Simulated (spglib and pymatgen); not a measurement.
ReCl$_{6}$ structure problem

```yaml
crystal:
  lattice:
    - [3.04824, 1.75990, 5.55205]
    - [-3.04824, 1.75990, 5.55205]
    - [0.00000, -3.51980, 5.55205]
  atoms:
    - { symbol: Re, position: [0.00000, 0.00000, 0.00000] }
    - { symbol: Cl, position: [0.61790, 0.23109, 0.91394] }
    - { symbol: Cl, position: [0.38210, 0.76891, 0.08606] }
    - { symbol: Cl, position: [0.91394, 0.61790, 0.23109] }
    - { symbol: Cl, position: [0.08606, 0.38210, 0.76891] }
    - { symbol: Cl, position: [0.23109, 0.91394, 0.61790] }
    - { symbol: Cl, position: [0.76891, 0.08606, 0.38210] }
```

**Question.** Give the reciprocal lattice vectors (with 2π) and the volume of the Brillouin zone.

**Answer.** rows in 1/Å:
```
 1.0306   0.5950   0.3772
-1.0306   0.5950   0.3772
 0.0000  -1.1901   0.3772
```

Zone volume 1.388 Å⁻³.

**Question.** Reduce the Γ-centred 8×8×8 Monkhorst–Pack mesh by symmetry and time reversal: how many points are left?

**Answer.** 90 of 512.

The structure is the DFT-relaxed one (GGA, GGA+U or r2SCAN) of Materials Project entry mp-1078114. By spglib and pymatgen, symprec 0.01 Å.
